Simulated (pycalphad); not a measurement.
An equivalent pycalphad script:

```python
from pycalphad import Database, equilibrium, calculate, variables as v
import numpy as np
db = Database('COST507.tdb')
comps = ['AL', 'ZN', 'SN', 'VA']
phases = ['BCT_A5', 'FCC_A1', 'HCP_ZN', 'LIQUID']
eq = equilibrium(db, comps, phases, {v.X('ZN'): 0.0581, v.X('SN'): 0.013, v.T: np.arange(1100, 349, -25), v.P: 101325, v.N: 1}, output=['HM', 'SM'])
```

Computed with pycalphad from the COST 507 light-alloy database (1999), at 1 atm. These are 1990s assessments: newer ones move some temperatures and phases. Phase fractions are per mole of atoms.

Results at three of the temperatures:

```
T = 925.00 K, P = 101325 Pa, N = 1 mol of atoms
G = -40135 J/mol, H = 29173 J/mol, S = 74.93 J/(mol K)  (SER reference)
chemical potentials (J/mol): Al -37763, Zn -68077, Sn -84773
phase             fraction      x(Al)      x(Zn)      x(Sn)
LIQUID              1.0000     0.9289     0.0581     0.0130
```

```
T = 750.00 K, P = 101325 Pa, N = 1 mol of atoms
G = -29107 J/mol, H = 13364 J/mol, S = 56.63 J/(mol K)  (SER reference)
chemical potentials (J/mol): Al -27781, Zn -45317, Sn -51449
phase             fraction      x(Al)      x(Zn)      x(Sn)
FCC_A1              0.9741     0.9458     0.0535   0.000758
LIQUID              0.0259     0.2934     0.2323     0.4743
```

```
T = 475.00 K, P = 101325 Pa, N = 1 mol of atoms
G = -15255 J/mol, H = 5403 J/mol, S = 43.49 J/(mol K)  (SER reference)
chemical potentials (J/mol): Al -14745, Zn -21075, Sn -25673
phase             fraction      x(Al)      x(Zn)      x(Sn)
FCC_A1              0.9848     0.9431     0.0569   2.35e-05
LIQUID              0.0152     0.0126     0.1352     0.8522
```

Changes of the phase set, refined by bisection:

```tsv
T (K)	phases above	phases below
904.2	liquid	fcc + liquid
470.8	fcc + liquid	bct (Sn) + fcc + liquid
470.7	bct (Sn) + fcc + liquid	bct (Sn) + fcc + hcp (Zn)
```

FCC_A1 is fcc.
